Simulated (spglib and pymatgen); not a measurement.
## CdAu structure problem

```yaml
crystal:
  lattice:
    - [8.21758, 0.00000, 0.00000]
    - [-4.10879, 7.11663, 0.00000]
    - [0.00000, 0.00000, 5.83040]
  atoms:
    - { symbol: Cd, position: [0.00000, 0.64750, 0.20880] }
    - { symbol: Cd, position: [0.35250, 0.35250, 0.20880] }
    - { symbol: Cd, position: [0.64750, 0.00000, 0.20880] }
    - { symbol: Cd, position: [0.31310, 0.00000, 0.92200] }
    - { symbol: Cd, position: [0.00000, 0.31310, 0.92200] }
    - { symbol: Cd, position: [0.68690, 0.68690, 0.92200] }
    - { symbol: Cd, position: [0.33333, 0.66667, 0.49050] }
    - { symbol: Cd, position: [0.66667, 0.33333, 0.49050] }
    - { symbol: Cd, position: [0.00000, 0.00000, 0.65700] }
    - { symbol: Au, position: [0.00000, 0.63990, 0.70840] }
    - { symbol: Au, position: [0.36010, 0.36010, 0.70840] }
    - { symbol: Au, position: [0.63990, 0.00000, 0.70840] }
    - { symbol: Au, position: [0.30960, 0.00000, 0.42400] }
    - { symbol: Au, position: [0.00000, 0.30960, 0.42400] }
    - { symbol: Au, position: [0.69040, 0.69040, 0.42400] }
    - { symbol: Au, position: [0.33333, 0.66667, 0.98470] }
    - { symbol: Au, position: [0.66667, 0.33333, 0.98470] }
    - { symbol: Au, position: [0.00000, 0.00000, 0.16310] }
```

Task: Compute the reciprocal basis b1, b2, b3 (a_i·b_j = 2π δ_ij).

Result: rows in 1/Å:
```
0.7646  0.4414  0.0000
0.0000  0.8829  0.0000
0.0000  0.0000  1.0777
```

Zone volume 0.7275 Å⁻³.

Task: Reduce the Γ-centred 6×6×8 Monkhorst–Pack mesh by symmetry and time reversal: how many points are left?

Result: 44 of 288.

The structure is the DFT-relaxed one (GGA, GGA+U or r2SCAN) of Materials Project entry mp-16886. Worked out with spglib and pymatgen to 0.01 Å.
